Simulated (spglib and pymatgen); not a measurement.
Simulated powder pattern, Cu Kα1, λ = 1.54056 Å (kinematic, ideal powder, no thermal factors, no anomalous dispersion; the 14 strongest lines at most, above 1 %, up to 2θ = 90°):

| 2θ (°) | I/Imax (%) |
|---|---|
| 13.62 | 23 |
| 15.74 | 16 |
| 22.34 | 17 |
| 27.45 | 83 |
| 31.80 | 100 |
| 35.67 | 7.5 |
| 39.20 | 7.7 |
| 45.58 | 71 |
| 54.03 | 35 |
| 56.65 | 24 |
| 66.44 | 11 |
| 73.31 | 14 |
| 75.54 | 30 |
| 84.29 | 23 |

Q: Which structure gives this pattern?
A) Rb2NaInBr6, Fm-3m (No. 225), a = b = c = 11.2479 Å, α = β = γ = 90.00°
B) Rb2Na3InO4, Pnnm (No. 58), a = 9.7840 Å, b = 9.9087 Å, c = 7.5583 Å, α = β = γ = 90.00°
C) Rb2NaScBr6, Fm-3m (No. 225), a = b = c = 11.1563 Å, α = β = γ = 90.00°
D) Rb2NaCeBr6, Fm-3m (No. 225), a = b = c = 11.6071 Å, α = β = γ = 90.00°

A: A, Rb2NaInBr6, Fm-3m (No. 225), a = b = c = 11.2479 Å, α = β = γ = 90.00°

Other candidates: Rb2NaCeBr6, DFT-relaxed, Materials Project mp-1110742; Rb2Na3InO4, DFT-relaxed, Materials Project mp-504851; Rb2NaScBr6, DFT-relaxed, Materials Project mp-1114016.

Structure: Materials Project mp-1114017, relaxed with DFT. (spglib and pymatgen; tolerance 0.01 Å.)
